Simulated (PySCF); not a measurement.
Br4Ge (SMILES [Br][Ge]([Br])([Br])[Br]), singlet, geometry from GFN2-xTB. Base run: DF-PBE/3-21G (PySCF).

The PySCF input:
```python
from pyscf import gto, scf, dft

mol = gto.Mole()
mol.atom = '''
    Br    2.025357   -0.868343    0.820539
    Ge    0.000000    0.000000   -0.000000
    Br   -1.126720   -1.661927   -1.223876
    Br   -1.342950    0.692710    1.801669
    Br    0.444314    1.837561   -1.398332
'''
mol.basis = '3-21g'
mol.charge = 0
mol.spin = 0
mol.verbose = 4
mol.build()

mf = dft.RKS(mol)
mf.xc = 'pbe'
mf = mf.density_fit(auxbasis='def2-universal-jkfit')
mf.kernel()
```

Variants of this job, named by their change:

```
change                                                                                                                                                    basis functions        E (Eh)  HOMO (eV)  HOMO-LUMO gap (eV)
--------------------------------------------------------------------------------------------------------------------------------------------------------  ---------------  ------------  ---------  ------------------
base                                                                                                                                                                  110  -12312.29605      -7.30                3.19
basis = x2c-SVPall; relativity = none (without mf = mf.density_fit(auxbasis='def2-universal-jkfit'))                                                                  160  -12304.68328      -7.54                3.39
basis = x2c-SVPall; relativity = spin-free X2C (without mf = mf.density_fit(auxbasis='def2-universal-jkfit'))                                                         160  -12520.18855      -7.28                2.88
basis = cc-pVDZ-DK; relativity = spin-free X2C (without mf = mf.density_fit(auxbasis='def2-universal-jkfit'))                                                         135  -12521.86990      -7.33                2.86
basis = cc-pVDZ-DK; relativity = spin-free X2C; nucleus = Gaussian (with mol.nucmod = 'G'; without mf = mf.density_fit(auxbasis='def2-universal-jkfit'))              135  -12521.78530      -7.33                2.86
basis = x2c-SVPall; relativity = spin-free X2C; nucleus = Gaussian (with mol.nucmod = 'G'; without mf = mf.density_fit(auxbasis='def2-universal-jkfit'))              160  -12520.11385      -7.28                2.88
basis = cc-pVDZ-DK; relativity = none (without mf = mf.density_fit(auxbasis='def2-universal-jkfit'))                                                                  135  -12281.50593      -7.48                3.26
```

Absolute energies of different levels of theory aren't comparable as measures of quality.

Basis sets contracted for a relativistic Hamiltonian are a mismatch without it, so the rows without relativity aren't non-relativistic limits. No row has spin-orbit coupling; sets with core potentials leave out the core electrons.
